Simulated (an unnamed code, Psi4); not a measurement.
Psi4 was given this input:
```
memory 2 GB

molecule {
0 1
Re    0.16812656   -0.01347504   -0.11910118
O     1.15972568    1.26571270    0.26276853
O     0.90492451   -1.46700243    0.21226182
O    -0.32992847    0.06225496   -1.70391054
Cl   -1.55807447    0.12487682    1.10374294
}

set {
  basis def2-svpd
  scf_type pk
  puream true
  d_convergence 1e-8
  dft_radial_points 99
  dft_spherical_points 590
}

energy('blyp')
print_variables()
```

Task: Convert this to an input for the unnamed code.

Result: Several could match; the one computed here: 
Input for the unnamed code:
```yaml
crystal:
  periodic: [false, false, false]
  atoms:
    - {symbol: Re, position_ang: [0.16812656, -0.01347504, -0.11910118]}
    - {symbol: O, position_ang: [1.15972568, 1.26571270, 0.26276853]}
    - {symbol: O, position_ang: [0.90492451, -1.46700243, 0.21226182]}
    - {symbol: O, position_ang: [-0.32992847, 0.06225496, -1.70391054]}
    - {symbol: Cl, position_ang: [-1.55807447, 0.12487682, 1.10374294]}
basis:
  gaussian:
    orbitals: def2-SVPD
hamiltonian:
  xc: blyp
accuracy: high
```

Both were run: Psi4 gave -763.985389 Eh and the unnamed code -763.985395 Eh, 0.006 mEh apart.
